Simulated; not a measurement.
Molecule: sum formula ZnNH$_{2}$F, net charge 0, singlet state. 
Coordinates optimised at B3LYP-D3(BJ)/def2-TZVP:
```
N
H 1 1.0128
H 1 1.0128 2 107.63
Zn 1 1.8180 2 114.59 3 128.72
F 4 1.7549 1 175.00 2 117.43
```

Basis-set convergence of Hartree-Fock and CCSD correlation energies (hartree) with the program. Valence correlation only, unless marked. Spin-orbit coupling is left out. The frozen core is the preceding noble-gas configuration, with the filled d and f shells of earlier blocks. No relativistic terms.

| basis | functions | E(HF) | E(corr, CCSD) |
|---|---|---|---|
| def2-SVPD | 93 | -1932.54351 | -0.69010 |
| def2-TZVPPD | 178 | [?] | [?] |

Problem. Fill in the missing entries.

Solution. 
- def2-TZVPPD, E(HF): -1932.96240
- def2-TZVPPD, E(corr, CCSD): -0.94427
